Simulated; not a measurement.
## AlSi2 (built on the sites of a database entry of ScSi2): a soft mode frozen in

Which phase does AlSi2 (built on the sites of a database entry of ScSi2) fall into along its unstable mode, and how much energy does it gain?

Method: DFT RPBE, scalar-relativistic, plane waves, PAW.

The structure was built from a prototype and need not be the compound's stable phase.

## Step 1: Set-up

The structure is hexagonal, space group P6/mmm (No. 191). Conventional cell: a = 4.464 Å, b = 4.464 Å, c = 2.679 Å, α = 90.00°, β = 90.00°, γ = 120.00°. Nearest to Al lie 2 Al at 2.68 Å and 12 Si at 2.90 Å. Nearest to Si lie 5 Si at 2.58 to 2.68 Å and 6 Al at 2.90 Å. Farther neighbours are not listed.

## Step 2: The dispersion

The cell comes from relaxations at this level that are not shown. Stability and thermal properties need the whole zone. Linear response on a 2×2×4 q mesh gives force constants as far as a supercell of that size would.

Contents of input.yaml:

```yaml
crystal:
  lattice:
    - [4.4636803247, 0.0, 0.0]
    - [-2.2318401624, 3.8656605556, 0.0]
    - [0.0, 0.0, 2.6789809024]
  atoms:
    - { symbol: Al, position: [0.0, 0.0, 0.0] }
    - { symbol: Si, position: [0.3333333333, 0.6666666667, 0.5] }
    - { symbol: Si, position: [0.6666666667, 0.3333333333, 0.5] }
kpoints:
  mp_grid: { grid: [12, 12, 12] }
hamiltonian:
  xc: rpbe
scf:
  occupations: { method: methfessel_paxton, width: 0.15 }
output:
  eigenvalues: true
phonons:
  method: dfpt
  qmesh: [2, 2, 4]
  temperatures: { t_max: 1000, t_step: 50 }
  qpath:
    path:
      - [[0.0, 0.0, 0.0], [0.5, 0.0, 0.0], [0.33333333, 0.33333333, 0.0], [0.0, 0.0, 0.0], [0.0, 0.0, 0.5], [0.5, 0.0, 0.5], [0.33333333, 0.33333333, 0.5], [0.0, 0.0, 0.5]]
      - [[0.5, 0.0, 0.5], [0.5, 0.0, 0.0]]
      - [[0.33333333, 0.33333333, 0.5], [0.33333333, 0.33333333, 0.0]]
    npoints: 10
```

Run with:

```bash
dft run input.yaml --threads 4 --pin off --max-ram 7168MiB --backend cpu --events-out ev --progress --plain --runs-dir out
```

Numbers of over 12 decimals in the logs are rounded to 6 here.

The program printed:

```text
Engine: dft, aarch64-unknown-linux-gnu
Pseudopotentials: kind: paw
Pseudopotential: Al, paw, valence charge 3, recommended cutoff 420 eV (normal), Al.paw
Pseudopotential: Si, paw, valence charge 4, recommended cutoff 420 eV (normal), Si.paw
Functional definition: RPBE
  parameter kappa = 0.804
  parameter beta = 0.066725
  exchange = rpbe_x(kappa = kappa, mu = beta*pi^2/3)
  correlation = pbe_c(beta = beta)
Crystal: 3 atoms, lattice volume = 46.226 Å³
Basis set: ecut = 420 eV, 927 PW (Γ), exchange–correlation on 60×60×36 points (8 copies of the dense FFT grid, shifted against one another)
Bands: 10, of which v1, the nominal top of the filled ones, is band 6 counted from 1 (5 counted from 0)
Symmetry: 24 space group operations
k-points: 133 of 1728
Non-local potential: Al, projectors of the file, l = 0: 2, l = 1: 2, l = 2: 1
Non-local potential: Si, projectors of the file, l = 0: 2, l = 1: 2, l = 2: 2
PAW form: soft (Blöchl's): semilocal exchange-correlation on the pseudo side does not see the compensation charge
PAW frozen core: Al, regenerated for the run's functional, and the local potential with it (the file was generated under x = pbe(κ = 0.804, μ = 0.219515), c = pbe(β = 0.066725))
PAW frozen core: Si, regenerated for the run's functional, and the local potential with it (the file was generated under x = pbe(κ = 0.804, μ = 0.219515), c = pbe(β = 0.066725))
PAW one-centre angular grid: Al, 110 points (default); XC on 64 Gauss nodes
PAW one-centre angular grid: Si, 110 points (default); XC on 64 Gauss nodes
Initial density: superposition of atomic densities (neutral atoms: chi_scale 0, normalization atom), corrected by the library's trained network
Initial wavefunctions: pseudopotential atomic-orbital guess
Functional: x = rpbe, c = pbe(β = 0.066725)
SCF iter   1: F=—  HF=-1817.364057 eV  |F-HF|=—  |Δ(HF+E_count)|=         —  Δρ=3.29e-3  dr2=6.13e-3  ethr=1.77e-3  ⟨swp⟩=5.3  Hψ=9442  notcnv=0
preconditioner: auto → none  [metal: Δε(μ)=0.062 eV  Ē_g=8.815 eV  σ=0.150 eV  W_gap=0.33  n_scr=6 (ndim 8)  ℏωp=18.1 eV  f_vac=0.000  D(μ)=1.17/eV (n_scr^D=6)  sad-step TF]
SCF iter   2: F=—  HF=-1817.363473 eV  |F-HF|=—  |Δ(HF+E_count)|=   5.85e-4  S|Δr|=    0.00e0  Δρ=1.99e-3  dr2=2.25e-3  ethr=5.57e-5  ⟨swp⟩=1.0  Hψ=2394  notcnv=0
SCF iter   3: F=—  HF=-1817.362957 eV  |F-HF|=—  |Δ(HF+E_count)|=   5.16e-4  S|Δr|=    0.00e0  Δρ=1.05e-4  dr2=9.95e-6  ethr=2.05e-5  ⟨swp⟩=2.2  Hψ=1950  notcnv=0
SCF iter   4: F=—  HF=-1817.362953 eV  |F-HF|=—  |Δ(HF+E_count)|=   3.52e-6  S|Δr|=    0.00e0  Δρ=5.54e-5  dr2=3.85e-6  ethr=9.05e-8  ⟨swp⟩=2.0  Hψ=1995  notcnv=0
SCF iter   5: F=—  HF=-1817.362951 eV  |F-HF|=—  |Δ(HF+E_count)|=   1.88e-6  S|Δr|=    0.00e0  Δρ=6.67e-6  dr2=2.87e-8  ethr=3.50e-8  ⟨swp⟩=2.5  Hψ=1931  notcnv=0
SCF iter   6: F=—  HF=-1817.362952 eV  |F-HF|=—  |Δ(HF+E_count)|=   6.14e-7  S|Δr|=    0.00e0  Δρ=1.54e-6  dr2=8.05e-10  ethr=2.61e-10  ⟨swp⟩=2.3  Hψ=2003  notcnv=0
SCF iter   7: F=—  HF=-1817.362952 eV  |F-HF|=—  |Δ(HF+E_count)|=  7.57e-11  S|Δr|=    0.00e0  Δρ=1.98e-7  dr2=1.41e-11  ethr=7.32e-12  ⟨swp⟩=2.1  Hψ=1973  notcnv=0
SCF iter   8: F=-1817.362952 eV  HF=-1817.362952 eV  |F-HF|=2.27e-13  |Δ(HF+E_count)|=  2.27e-13  S|Δr|=    0.00e0  Δρ=1.14e-8  dr2=4.03e-14  ethr=1.00e-12  ⟨swp⟩=5.8  Hψ=5286  notcnv=0
SCF 1 converged in 8 iterations: F = -1817.362952 eV  dr2 = 4.03e-14
  greatest PAW one-centre occupation: 0.657 electrons in one spin orbital (limit 2), on the Si atom at site 2 (counted from 0), in its partial waves of l = 0
phonons: the bands overlap, so this run is a metal and interpolates without the dipole-dipole term. If the crystal is really an insulator or semiconductor, its LO-TO splitting is missing
NSCF: frozen V_eff on 133 k-points
NSCF: frozen V_eff on 301 k-points
DFPT response loops at q = (0, 0, 0) (fractional): preconditioner auto → Kerker (q_TF=auto, 2.148 Å⁻¹) (partly filled bands, converged f_vac=0.000); β = 1.00, the filter's whole step (`scf.mixing.beta` (0.50) is not read by the response loops under this deck's `scf.mixing.preconditioner`; to damp them name `kerker` or `kerker_dos`, under which they read `scf.mixing.beta`, and type it under 1.00, their step now; both keys bind the ground state too); Broyden in place of MSR1
NSCF: frozen V_eff on 1032 k-points
DFPT response loops at q = (0, 0, 0.25) (fractional): mixed as the last ones told, above
NSCF: frozen V_eff on 602 k-points
DFPT response loops at q = (0, 0, -0.5) (fractional): mixed as the last ones told, above
NSCF: frozen V_eff on 602 k-points
DFPT response loops at q = (0, -0.5, 0) (fractional): mixed as the last ones told, above
NSCF: frozen V_eff on 1032 k-points
DFPT response loops at q = (0, -0.5, 0.25) (fractional): mixed as the last ones told, above
NSCF: frozen V_eff on 602 k-points
DFPT response loops at q = (0, -0.5, -0.5) (fractional): mixed as the last ones told, above
SCF converged after 8 iterations
Stability not checked: this state was not tested for a lower state beside it, because cold or Methfessel-Paxton smearing, or corrected tetrahedra, fill the levels in a way that the test cannot read (fill_not_monotonic; see scf.lower_state_search)
Free energy (F): -1817.362952 eV
Harris-Foulkes:  -1817.362952 eV  (|F-HF|=2.27e-13)
Internal energy: -1817.363403 eV  (E = F + TS)
E sigma→0 (E₀):  -1817.363065 eV
Entropy (-TS):   0.000451 eV (0.150 meV/atom)
Fermi energy:    9.525902 eV
--- Per-component energies (eV) ---
  E_band       = 47.150331
  E_kinetic    = 103.775340
  E_local      = 5.753627  (includes V_loc(G=0)·N_el)
  E_nonlocal   = 59.430685
  E_hartree    = 4.308200
  E_xc         = -151.486453
  E_vxc        = -123.644849  (∫ρ·V_xc dr)
  E_paw        = -1500.367289  (= ΣΔE_a)
  E_vpaw       = -6.780885  (= ΣTr[D̂ρ^β])
  E_aug_tail   = 0.000012  (compensation charges beyond the density's cutoff)
  E_ewald      = -338.712299
  E_core_change = -0.065228  (= ΣΔE_core)
  E_smearing   = 0.000451  (= −TS)
  E_closure    = 0.000000  (closes the sum)
  Σ components = -1817.362952   (vs F -1817.362952, Δ=0.00e0)
--- Band table (eV; the first three rows and the last of 133) ---
  k-point 0: bands = ["-3.7259", "4.7662", "5.4248", "5.4248", "6.5311", "6.5311", "7.1739", "14.9272", "16.6095", "20.7562"]
  k-point 1: bands = ["-3.5869", "4.9029", "5.5500", "5.5500", "6.6626", "6.6626", "7.3071", "12.7199", "18.9864", "19.5219"]
  k-point 2: bands = ["-3.1713", "5.3112", "5.9219", "5.9219", "7.0563", "7.0563", "7.6920", "10.0634", "17.3895", "19.3272"]
  k-point 132: bands = ["3.2272", "3.2272", "4.5364", "4.8227", "4.8227", "6.8897", "11.9762", "13.3814", "13.3814", "14.1829"]
--- Phonons (Γ-DFPT): 4 representative perturbations + reference (Σ response iterations 12) ---
  ASR residual: 1.981e-4 → 0.000e0 eV/Å²; symmetrization residual: 1.487e-7 eV/Å²
  ASR residual per site (eV/Å²): 1.98e-4 4.02e-6 4.02e-6
  Γ frequencies (cm⁻¹): 0.00 0.00 0.00 46.76 142.27 187.93 187.93 279.87 279.87
--- Phonons (arbitrary-q DFPT): 6 irreducible q on the 2×2×4 mesh ---
  q = [0.0000, 0.0000, 0.0000] (star 1, of the zone-centre solve; hermiticity 6.41e-8, symmetrization 3.56e-11): -0.00 0.00 0.00 46.76 142.27 187.93 187.93 279.87 279.87
  q = [0.0000, 0.0000, 0.2500] (star 2, 4 solved perturbations in 1488 linear systems a pass and spin channel, the states on 516 of 1728 k-point pairs; hermiticity 5.34e-8, symmetrization 3.87e-11): 53.45 53.45 163.47 195.66 196.06 196.06 256.38 270.33 270.33
  q = [0.0000, 0.0000, -0.5000] (star 1, 4 solved perturbations in 868 linear systems a pass and spin channel, the states on 301 of 1728 k-point pairs; hermiticity 3.03e-11, symmetrization 1.52e-11): -141.60 82.04 82.04 171.47 171.47 227.79 275.21 275.21 364.72
  q = [0.0000, -0.5000, 0.0000] (star 3, 6 solved perturbations on 301 of 1728 k-point pairs; hermiticity 4.30e-8, symmetrization 8.54e-11): -35.43 60.75 66.91 98.83 117.80 127.42 206.48 231.34 288.02
  q = [0.0000, -0.5000, 0.2500] (star 6, 6 solved perturbations on 516 of 1728 k-point pairs; hermiticity 4.13e-8, symmetrization 3.78e-11): 72.73 103.28 119.22 123.52 168.64 205.85 226.45 271.79 272.60
  q = [0.0000, -0.5000, -0.5000] (star 3, 6 solved perturbations on 301 of 1728 k-point pairs; hermiticity 2.81e-8, symmetrization 1.39e-11): -56.20 91.04 143.90 147.28 148.96 159.62 223.87 250.42 371.14
  sum rule: each row above includes the acoustic sum rule's correction from the zone centre's row sums; it moved no ω² by more than (1.41 cm⁻¹)²
  mesh force constants: q→R imaginary residual 7.69e-18; ASR residual 1.981e-4 → 0.000e0 eV/Å²; symmetrization residual 2.220e-15 eV/Å²
  interpolated dispersion: 93 rows × 9 modes
  density of states and harmonic sums: on the 16×16×24 q-mesh, interpolated from the force constants of a 2×2×4 supercell (no non-analytic term)
  largest difference from the sums on the solved wave vectors: F 1.05e-1 eV, S 1.40e-4 and C_V 3.56e-5 eV/K
  zero-point energy: 0.092445 eV/cell   skipped modes (ω ≤ 0): 112, of them read as no rigid motion or as one in doubt: 109 (2.176e-1 modes/cell left out, lowest -141.60 cm⁻¹)   left out of the sums: 2.42e-2 of the cell's modes: C_V's classical limit lies that fraction below 3 k_B per atom; for a crystal, a wire or a layer, F and S can be off by more, and a phonons.interpolated_qmesh denser along its periods is the remedy for the sampling
```

Wall time 90 s (4 threads of Arm Neoverse V1, shared host); peak memory 0.84 GiB.

In the SCF lines HF is the Harris–Foulkes energy and dr2 the Hartree energy of the density residual, in eV; the loop may stop once dr2 is under the threshold and the program's other checks hold. Hψ counts applications of the Hamiltonian.

This step gave:

- volume per atom: 15.41 Å³
- gap on the k-mesh: 0 eV
- sum-rule residual before enforcement: 1.98e-4 eV/Å²
- lowest frequency on the path: -141.6 cm⁻¹
- point group: 6/mmm
- highest frequency on the path or at a solved wavevector: 373.9 cm⁻¹
- highest optical mode at the zone centre (no LO-TO term): 279.9 cm⁻¹
- lowest optical zone-centre mode: 46.76 cm⁻¹
- lowest mode on the q mesh (acoustic modes at Γ apart): -141.6 cm⁻¹

Frequencies (cm⁻¹) solved at each irreducible wavevector; negative means imaginary. Frequencies by wavevector, by row:

| q in reciprocal lattice units | star | mode 1 | mode 2 | mode 3 | mode 4 | mode 5 | mode 6 | mode 7 | mode 8 | mode 9 |
| --- | --- | --- | --- | --- | --- | --- | --- | --- | --- | --- |
| 0 0 0 | 1 | 0 | 0 | 0 | 46.8 | 142.3 | 187.9 | 187.9 | 279.9 | 279.9 |
| 0 0 0.25 | 2 | 53.5 | 53.5 | 163.5 | 195.7 | 196.1 | 196.1 | 256.4 | 270.3 | 270.3 |
| 0 0 -0.5 | 1 | -141.6 | 82 | 82 | 171.5 | 171.5 | 227.8 | 275.2 | 275.2 | 364.7 |
| 0 -0.5 0 | 3 | -35.4 | 60.8 | 66.9 | 98.8 | 117.8 | 127.4 | 206.5 | 231.3 | 288 |
| 0 -0.5 0.25 | 6 | 72.7 | 103.3 | 119.2 | 123.5 | 168.6 | 205.8 | 226.4 | 271.8 | 272.6 |
| 0 -0.5 -0.5 | 3 | -56.2 | 91 | 143.9 | 147.3 | 149 | 159.6 | 223.9 | 250.4 | 371.1 |

Interpolated from a 2×2×4 q mesh, rough between the solved points. The phonon branches at the labelled points (cm⁻¹):

| point | branch 1 | branch 2 | branch 3 | branch 4 | branch 5 | branch 6 | branch 7 | branch 8 | branch 9 |
| --- | --- | --- | --- | --- | --- | --- | --- | --- | --- |
| Γ | 0 | 0 | 0 | 47 | 142 | 188 | 188 | 280 | 280 |
| halfway | -23 | 41 | 74 | 121 | 137 | 145 | 154 | 268 | 286 |
| M | -35 | 61 | 67 | 99 | 118 | 127 | 206 | 231 | 288 |
| halfway | -30 | -20 | 83 | 103 | 107 | 123 | 215 | 236 | 282 |
| K | -54 | -25 | 92 | 92 | 113 | 113 | 232 | 232 | 275 |
| halfway | -25 | 37 | 80 | 130 | 134 | 137 | 149 | 266 | 284 |
| Γ | 0 | 0 | 0 | 47 | 142 | 188 | 188 | 280 | 280 |
| halfway | 54 | 54 | 164 | 196 | 196 | 196 | 256 | 270 | 270 |
| A | -142 | 82 | 82 | 172 | 172 | 228 | 275 | 275 | 365 |
| halfway | -55 | 72 | 87 | 139 | 158 | 231 | 235 | 263 | 368 |
| L | -56 | 91 | 144 | 147 | 149 | 160 | 224 | 250 | 371 |
| halfway | -45 | 67 | 126 | 159 | 162 | 178 | 220 | 232 | 373 |
| H | 21 | 21 | 114 | 176 | 176 | 201 | 205 | 205 | 374 |
| halfway | 21 | 43 | 110 | 136 | 150 | 229 | 230 | 254 | 369 |
| A | -142 | 82 | 82 | 172 | 172 | 228 | 275 | 275 | 365 |
| jump to L | -56 | 91 | 144 | 147 | 149 | 160 | 224 | 250 | 371 |
| halfway | 73 | 103 | 119 | 124 | 169 | 206 | 226 | 272 | 273 |
| M | -35 | 61 | 67 | 99 | 118 | 127 | 206 | 231 | 288 |
| jump to H | 21 | 21 | 114 | 176 | 176 | 201 | 205 | 205 | 374 |
| halfway | 71 | 81 | 81 | 163 | 163 | 220 | 233 | 233 | 287 |
| K | -54 | -25 | 92 | 92 | 113 | 113 | 232 | 232 | 275 |

The phonon branches as a text plot (rows in cm⁻¹):

```
    363 |                       *******************      **
    342 |                      *                           *
    320 |                     *
    299 |                    *                     *
    277 |**************************           ***   *****   *****
    256 |   **     ***      *     *****      *** ***
    234 |     *****             *********   *************  ******
    213 |     *** **          **    *  ******      **********
    191 |*   *          ********     *  ****         *       *
    170 | **        * **  ****  ***   ******  *********  **** *
    148 |****        *****        ******   ****  **   **     **
    127 |   **********    *         ** ** ****     **** *      **
    105 |  *  ******       *  *     *    *   *     *********   *
     84 | * ** **** ***         ********      *****  ***    *****
     62 | ** **       ** ** ****  **    *     *    ** ***  **
     41 |* **  *    **  ****             *****           **  *  *
     19 |**           ** *                  **                *
     -2 |**           ***                *
    -23 |  ***  ******                    **      *
    -45 |     ** ***           *   *** **        *      *      **
    -66 |                             *
    -88 |
   -109 |                         *           *
   -131 |                       **             **
         Γ    M   K     Γ       A     L  H     A|L     M|H      K
```

Symmetry leaves 6 wavevectors to solve. The lowest mode among them, the acoustic zeros apart, lies at q = (0, 0, -0.5) and is imaginary, 141.6i cm⁻¹, so the energy falls along it.

## Step 3: The mode frozen in, largest atomic shift 0 Å

The mode followed lies at q = (0, 0, -0.5) with frequency 141.6i cm⁻¹, the softest among the wavevectors solved. At small amplitude the distorted cell has space group no. 194 by a symmetry search on the positions. The undistorted cell that holds it gives the zero of energy on the same k mesh.

System of this step: AlSi2 (built on the sites of a database entry of ScSi2). It takes space group P6/mmm (No. 191, hexagonal). The conventional cell has a = 4.464 Å, b = 4.464 Å, c = 2.679 Å, α = 90.00°, β = 90.00°, γ = 120.00°. Nearest to Al lie 2 Al at 2.68 Å and 12 Si at 2.90 Å. Nearest to Si lie 5 Si at 2.58 to 2.68 Å and 6 Al at 2.90 Å. Farther neighbours are not listed.

Contents of input.yaml:

```yaml
crystal:
  lattice:
    - [4.4636803247, 0.0, 0.0]
    - [2.2318401624, 3.8656605556, 0.0]
    - [0.0, 0.0, 5.3579618048]
  atoms:
    - { symbol: Al, position: [0.0, 0.0, 0.0] }
    - { symbol: Al, position: [0.0, 0.0, 0.5] }
    - { symbol: Si, position: [0.6666666667, 0.6666666667, 0.25] }
    - { symbol: Si, position: [0.6666666667, 0.6666666667, 0.75] }
    - { symbol: Si, position: [0.3333333333, 0.3333333333, 0.25] }
    - { symbol: Si, position: [0.3333333333, 0.3333333333, 0.75] }
kpoints:
  mp_grid: { grid: [9, 9, 6] }
hamiltonian:
  xc: rpbe
scf:
  occupations: { method: methfessel_paxton, width: 0.15 }
output:
  forces: true
  stress: true
  eigenvalues: true
```

The program printed:

```text
[...]
Crystal: 6 atoms, lattice volume = 92.452 Å³
Basis set: ecut = 420 eV, 1847 PW (Γ), exchange–correlation on 60×60×72 points (8 copies of the dense FFT grid, shifted against one another)
Bands: 17, of which v1, the nominal top of the filled ones, is band 11 counted from 1 (10 counted from 0)
Symmetry: 48 space group operations
[...]
k-points: 48 of 486
[...]
k-point 0: bands = [... 7 lower, 6.5314, 7.1736, 8.6492, 8.6492, 9.0517, 10.1514, 10.5473, 10.5473, ... 2 higher]
  k-point 1: bands = [... 7 lower, 6.6628, 7.3067, 8.0672, 8.1871, 8.1871, 9.7148, 9.7148, 10.3125, ... 2 higher]
  k-point 2: bands = [... 7 lower, 7.0566, 7.0566, 7.3270, 7.3270, 7.6916, 8.6109, 8.6109, 9.3033, ... 2 higher]
  k-point 47: bands = [... 7 lower, 9.5592, 9.5592, 9.5592, 10.1617, 10.1617, 10.7097, 10.7097, 10.7097, ... 2 higher]
[key lines of the parts left out:]
SCF converged after 5 iterations
Free energy (F): -3634.719649 eV
Fermi energy:    9.488363 eV
P = ⅓ Tr σ = 0.0345 GPa (0.345 kbar)
```

Run time: 1.4 s. Hardware: 4 threads; peak memory 0.38 GiB.

Numbers from this step:

| Item | Value |
| --- | --- |
| pressure | 0.03449 GPa |
| energy from the undistorted cell | 0 meV/atom |

The run ends at a pressure of 0.03 GPa.

## Step 4: The mode frozen in, largest atomic shift 0.08 Å

The atoms are moved along the unstable eigenvector, the largest shift by 0.08 Å, with the cell fixed.

input.yaml, the sections that differ from step 3:

```yaml
crystal:
  lattice:
    - [4.4636803247, 0.0, 0.0]
    - [2.2318401624, 3.8656605556, 0.0]
    - [0.0, 0.0, 5.3579618048]
  atoms:
    - { symbol: Al, position: [0.0, 0.0, 0.0] }
    - { symbol: Al, position: [0.0, 0.0, 0.5] }
    - { symbol: Si, position: [0.6666666667, 0.6666666667, 0.2649310508] }
    - { symbol: Si, position: [0.6666666667, 0.6666666667, 0.7350689492] }
    - { symbol: Si, position: [0.3333333333, 0.3333333333, 0.2350689492] }
    - { symbol: Si, position: [0.3333333333, 0.3333333333, 0.7649310508] }
# kpoints, hamiltonian, scf, output: as in step 3
```

The program printed:

```text
[...]
Crystal: 6 atoms, lattice volume = 92.452 Å³
Basis set: ecut = 420 eV, 1847 PW (Γ), exchange–correlation on 60×60×72 points (8 copies of the dense FFT grid, shifted against one another)
Bands: 17, of which v1, the nominal top of the filled ones, is band 11 counted from 1 (10 counted from 0)
Symmetry: 24 space group operations
[...]
k-points: 48 of 486
[...]
k-point 0: bands = [... 7 lower, 6.5135, 7.1156, 8.6855, 8.6855, 9.0114, 10.1478, 10.5672, 10.5672, ... 2 higher]
  k-point 1: bands = [... 7 lower, 6.6411, 7.2069, 8.0964, 8.2196, 8.2196, 9.7235, 9.7235, 10.3099, ... 2 higher]
  k-point 2: bands = [... 7 lower, 6.9818, 6.9818, 7.4051, 7.4051, 7.7616, 8.6181, 8.6181, 9.3028, ... 2 higher]
  k-point 47: bands = [... 7 lower, 9.0881, 9.9449, 9.9449, 10.1729, 10.1729, 10.6225, 10.6225, 10.8823, ... 2 higher]
[key lines of the parts left out:]
SCF converged after 5 iterations
Free energy (F): -3634.732683 eV
Fermi energy:    9.442821 eV
P = ⅓ Tr σ = 0.6080 GPa (6.080 kbar)
```

Run time: 1.4 s. Hardware: 4 threads; peak memory 0.38 GiB.

This step gave:

- pressure: 0.6080 GPa
- energy from the undistorted cell: -2.116 meV/atom

The energy, extrapolated to zero smearing, is -2.12 meV/atom against the undistorted cell.

The run ends at a pressure of 0.61 GPa, with forces up to 0.0016 eV/Å.

## Step 5: Energy along the mode, all amplitudes (two of the runs are shown above)

An imaginary frequency means negative curvature, so the energy should fall and then rise again as anharmonic terms take over.

Numbers from this step:

* depth at the lowest point sampled: 2.116 meV/atom
* largest atomic shift at that point: 0.08 Å

Table of energy from the parent by largest atomic shift:

| largest atomic shift (Å) | energy from the parent (meV/atom) |
| --- | --- |
| 0.0000 | 0 |
| 0.0400 | -1.10 |
| 0.0800 | -2.12 |
| 0.1400 | 3.93 |
| 0.2200 | 55.5 |

Displacement at unit largest shift by atom:

| atom | x (Å) | y (Å) | z (Å) | size |
| --- | --- | --- | --- | --- |
| Al1 | 0.00 | 0.00 | 0.00 | 0.00 |
| Al2 | 0.00 | 0.00 | 0.00 | 0.00 |
| Si3 | 0.00 | 0.00 | 1.00 | 1.00 |
| Si4 | 0.00 | 0.00 | -1.00 | 1.00 |
| Si5 | 0.00 | 0.00 | -1.00 | 1.00 |
| Si6 | 0.00 | 0.00 | 1.00 | 1.00 |

The lowest of the steps tried is at 0.08 Å, 2.12 meV/atom below the parent; the bottom of the well need not coincide with a step.

[end of part 1 of 2]

[Logs are printed without paths, hosts, clocks, repeated set-up lines and the standing remarks that a program may print on its own settings, such as how far it seeks lower states.]

[Hosts, paths, dates, database ids (printed as entryN), source tags and the programs' standing remarks are cut or masked in the printed files.]
